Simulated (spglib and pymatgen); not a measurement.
## Ho$_{2}$Sn$_{2}$O$_{7}$: one structure

Space group Fd-3m, origin choice 1 (No. 227); a = b = c = 10.368 Å, α = β = γ = 90.00°

| atom | site | symmetry | x | y | z |
|---|---|---|---|---|---|
| Ho | 16d | .-3m | 0.6250 | 0.6250 | 0.6250 |
| Sn | 16c | .-3m | 0.1250 | 0.1250 | 0.1250 |
| O | 8b | -43m | 0.5000 | 0.5000 | 0.5000 |
| O | 48f | 2.mm | 0.0000 | 0.0000 | 0.2139 |

Q: Which reflections appear in the electron diffraction pattern down [101]?

A: one of each Friedel pair, out to 0.55 1/Å (kinematic intensities, thin crystal, no double diffraction; above 0.5 % of the strongest):

```json
[
 {"hkl": "2 2 -2", "g (1/Å)": "0.334", "d (Å)": "2.993", "I (%)": "100"},
 {"hkl": "2 -2 -2", "g (1/Å)": "0.334", "d (Å)": "2.993", "I (%)": "100"},
 {"hkl": "040", "g (1/Å)": "0.386", "d (Å)": "2.592", "I (%)": "34"},
 {"hkl": "3 1 -3", "g (1/Å)": "0.420", "d (Å)": "2.379", "I (%)": "1.8"},
 {"hkl": "3 -1 -3", "g (1/Å)": "0.420", "d (Å)": "2.379", "I (%)": "1.8"},
 {"hkl": "3 3 -3", "g (1/Å)": "0.501", "d (Å)": "1.995", "I (%)": "1.4"},
 {"hkl": "3 -3 -3", "g (1/Å)": "0.501", "d (Å)": "1.995", "I (%)": "1.4"},
 {"hkl": "1 5 -1", "g (1/Å)": "0.501", "d (Å)": "1.995", "I (%)": "0.6"},
 {"hkl": "1 -5 -1", "g (1/Å)": "0.501", "d (Å)": "1.995", "I (%)": "0.6"},
 {"hkl": "4 0 -4", "g (1/Å)": "0.546", "d (Å)": "1.833", "I (%)": "79"}
]
```

Coordinates from mp-3884 of the Materials Project (computed, not measured). By spglib and pymatgen, symprec 0.01 Å.
